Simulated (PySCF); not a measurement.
Gas-phase reaction: 4 CH3OCH3 + H2 → C4H10 (isobutane) + 4 CH3OH

Energies from PySCF, thermal terms from the rigid-rotor harmonic-oscillator model, ideal gas at 1 bar. Table values come from the NASA 1993 polynomials. † marks an energy on the PBE0/def2-TZVP geometry and frequencies; other levels use their own. 6-31G* has spherical d functions here. All species are closed-shell singlets. B3LYP is the form with VWN-RPA correlation. The harmonic model lacks anharmonicity and excited electronic states, which grow with temperature; levels with a mode under 35 cm⁻¹ are left out. Internal rotation in CH3OCH3, C4H10 (isobutane), CH3OH is treated as a harmonic vibration of one conformer, which makes the entropy rough.

```json
[
 {"level": "table", "ΔH°(298 K), kJ": "-202.3", "minus table": "-", "ΔG°(2000 K), kJ": "-285.0"},
 {"level": "B3LYP/6-31G*", "ΔH°(298 K), kJ": "-87.8", "minus table": "114.5", "ΔG°(2000 K), kJ": "-188.8"},
 {"level": "B3LYP/def2-TZVP†", "ΔH°(298 K), kJ": "-163.5", "minus table": "38.8", "ΔG°(2000 K), kJ": "-266.6"},
 {"level": "HF/6-31G*", "ΔH°(298 K), kJ": "-124.9", "minus table": "77.4", "ΔG°(2000 K), kJ": "-225.2"},
 {"level": "HF/def2-TZVP†", "ΔH°(298 K), kJ": "-170.2", "minus table": "32.1", "ΔG°(2000 K), kJ": "-273.3"},
 {"level": "PBE0/def2-SVP†", "ΔH°(298 K), kJ": "-160.7", "minus table": "41.6", "ΔG°(2000 K), kJ": "-263.8"},
 {"level": "LDA/def2-TZVP†", "ΔH°(298 K), kJ": "-161.8", "minus table": "40.5", "ΔG°(2000 K), kJ": "-264.9"},
 {"level": "ωB97X-V/def2-TZVP†", "ΔH°(298 K), kJ": "-168.7", "minus table": "33.6", "ΔG°(2000 K), kJ": "-271.8"}
]
```
